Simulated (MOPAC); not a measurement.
MOPAC input (PM6):

```
PM6 1SCF CHARGE=1 GEO-OK AUX(PRECISION=9) THREADS=1
HBN

B    -0.00000000 1   -0.00000000 1   -0.81583074 1
N     0.00000000 1    0.00000000 1    0.38359459 1
H     0.00000000 1    0.00000000 1    1.39399155 1
```

**Question.** What heat of formation does the run end on, and which ionisation energy by Koopmans theorem?

**Answer.** 296.65 kcal/mol; 17.91 eV.
